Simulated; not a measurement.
Reaction (SMILES): CB(OC)C [methoxy(dimethyl)borane] → [CH2]OB(C)C + H atom (the C-H bond breaks)

Wanted: bond dissociation energy (electronic), in kcal/mol. Set-up: 6-31G* and kin with 6d, 5d where marked; valence correlation only; spin-orbit terms left out; no dispersion term unless named; non-relativistic; open shells spin-unrestricted. CBS(X,Y): correlation extrapolated as X^-3; Hartree-Fock from the larger set. Ab initio and DFT rows: single points at B3LYP-D3(BJ) geometries.

| species | coefficient | E at B3LYP/6-31G*, Eh | E at PBE/def2-TZVPD, Eh |
|---|---|---|---|
| COB(C)C | -1 | -219.87198 | -219.65035 |
| [CH2]OB(C)C | +1 | -219.20733 | -218.99258 |
| H atom | +1 | -0.50027 | -0.49962 |

Coupled cluster is a level with limits of its own, used here on species with T1 under 0.025 (0.045 for open shells) and stable references: CCSD(T)/CBS(cc-pVTZ,cc-pVQZ). Value to compare with, CCSD(T)/CBS(cc-pVTZ,cc-pVQZ): 105.4 kcal/mol. 1 Eh = 627.5095 kcal/mol.

Question: Compute it at each level from the table, and compare with CCSD(T)/CBS(cc-pVTZ,cc-pVQZ).

Answer: 
- B3LYP/6-31G*: the sum of coefficient times E is 0.16438 Eh, or 103.15 kcal/mol. Result: 103.2 kcal/mol. Its difference against CCSD(T)/CBS(cc-pVTZ,cc-pVQZ) is -2.2 kcal/mol.
- PBE/def2-TZVPD: the sum of coefficient times E is 0.15815 Eh, or 99.24 kcal/mol. Result: 99.2 kcal/mol. Its difference against CCSD(T)/CBS(cc-pVTZ,cc-pVQZ) is -6.2 kcal/mol.
